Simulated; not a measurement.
Potential energy curve for Mg2, singlet.

Levels: RMP2 = unnamed code with MP2 on RHF/aug-cc-pVTZ, frozen core; RCCSD = unnamed code with CCSD on RHF/aug-cc-pVTZ, frozen core; RCCSD(T) = unnamed code with CCSD(T) on RHF/aug-cc-pVTZ, frozen core; UMP2 = MP2 on UHF/aug-cc-pVTZ, frozen core; UCCSD = CCSD on UHF/aug-cc-pVTZ, frozen core run with an electronic-structure code; UCCSD(T) = CCSD(T) on UHF/aug-cc-pVTZ, frozen core; MRCISD+Q = FIC MRCISD+Q on CASSCF(4,8)/aug-cc-pVTZ, frozen core run with an electronic-structure code; NEVPT2 = SC NEVPT2 on CASSCF(4,8)/aug-cc-pVTZ, frozen core; NEVPT4(SD) = unnamed code with FIC NEVPT4(SD) on CASSCF(4,8)/aug-cc-pVTZ, frozen core; RKS-PBE = restricted PBE/aug-cc-pVTZ; UKS-PBE = unrestricted PBE/aug-cc-pVTZ run with an electronic-structure code; RKS-BLYP = restricted BLYP/aug-cc-pVTZ; UKS-BLYP = unrestricted BLYP/aug-cc-pVTZ; FCI = full CI/aug-cc-pVTZ, frozen core.

All curves are set to zero at 3.98 Å and compared with full CI in the same basis at 3.98, 4.24, 4.52, 4.80, 5.36, 5.94, 6.38, 7.09, 7.85, 8.84, 9.85, 10.88 Å.

Question: Order the methods by the spread of their error (largest minus smallest) over these points.

Answer: MRCISD+Q has the smallest spread and RKS-PBE the largest. In order (kcal/mol): MRCISD+Q 0.22, RCCSD(T) 0.24, UCCSD(T) 0.24, RMP2 0.27, UMP2 0.27, NEVPT4(SD) 0.37, NEVPT2 0.89, RCCSD 0.94, UCCSD 0.94, RKS-BLYP 1.00, UKS-BLYP 1.00, UKS-PBE 1.45, RKS-PBE 1.45.

Errors against full CI at some of the points (kcal/mol):

```json
[
 {"method": "MRCISD+Q", "4.80 Å": "-0.1", "5.94 Å": "-0.2", "7.85 Å": "-0.2", "9.85 Å": "-0.2", "10.88 Å": "-0.2"},
 {"method": "RCCSD(T)", "4.80 Å": "-0.1", "5.94 Å": "-0.2", "7.85 Å": "-0.2", "9.85 Å": "-0.2", "10.88 Å": "-0.2"},
 {"method": "UCCSD(T)", "4.80 Å": "-0.1", "5.94 Å": "-0.2", "7.85 Å": "-0.2", "9.85 Å": "-0.2", "10.88 Å": "-0.2"},
 {"method": "RMP2", "4.80 Å": "-0.2", "5.94 Å": "-0.3", "7.85 Å": "-0.3", "9.85 Å": "-0.3", "10.88 Å": "-0.3"},
 {"method": "UMP2", "4.80 Å": "-0.2", "5.94 Å": "-0.3", "7.85 Å": "-0.3", "9.85 Å": "-0.3", "10.88 Å": "-0.3"},
 {"method": "NEVPT4(SD)", "4.80 Å": "-0.2", "5.94 Å": "-0.3", "7.85 Å": "-0.4", "9.85 Å": "-0.4", "10.88 Å": "-0.4"},
 {"method": "NEVPT2", "4.80 Å": "-0.5", "5.94 Å": "-0.8", "7.85 Å": "-0.9", "9.85 Å": "-0.9", "10.88 Å": "-0.9"},
 {"method": "RCCSD", "4.80 Å": "-0.5", "5.94 Å": "-0.8", "7.85 Å": "-0.9", "9.85 Å": "-0.9", "10.88 Å": "-0.9"},
 {"method": "UCCSD", "4.80 Å": "-0.5", "5.94 Å": "-0.8", "7.85 Å": "-0.9", "9.85 Å": "-0.9", "10.88 Å": "-0.9"},
 {"method": "RKS-BLYP", "4.80 Å": "-0.1", "5.94 Å": "-0.6", "7.85 Å": "-0.9", "9.85 Å": "-1.0", "10.88 Å": "-1.0"},
 {"method": "UKS-BLYP", "4.80 Å": "-0.1", "5.94 Å": "-0.6", "7.85 Å": "-0.9", "9.85 Å": "-1.0", "10.88 Å": "-1.0"},
 {"method": "UKS-PBE", "4.80 Å": "1.1", "5.94 Å": "1.5", "7.85 Å": "1.4", "9.85 Å": "1.4", "10.88 Å": "1.4"},
 {"method": "RKS-PBE", "4.80 Å": "1.1", "5.94 Å": "1.5", "7.85 Å": "1.4", "9.85 Å": "1.4", "10.88 Å": "1.4"}
]
```

At the minimum RCCSD, UCCSD, NEVPT4(SD) lies far from FCI: another state is possible. The unrestricted determinant behind UMP2, UCCSD, UCCSD(T) is spin-contaminated at 2.70 to 3.71 Å (<S²> up to 0.6, against 0.00 for a pure singlet).
